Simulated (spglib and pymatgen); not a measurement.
HoAu in Pm-3m

Space group Pm-3m (No. 221); a = b = c = 3.556 Å, α = β = γ = 90.00°

```csv
atom,site,symmetry,x,y,z
Ho,1b,m-3m,0.5000,0.5000,0.5000
Au,1a,m-3m,0.0000,0.0000,0.0000
```

### Question
How many optical modes are there at Γ, of which symmetry, and which show in IR and Raman spectra?

### Answer
Point group m-3m, 2 atoms in the primitive cell, 6 modes. Γ = 2T1u. Acoustic: T1u. IR active: T1u. Raman active: none. Silent: none. (Labels as in phonopy's character tables, standard setting.)

Coordinates from mp-11245 of the Materials Project (computed, not measured). Worked out with spglib and pymatgen to 0.01 Å.
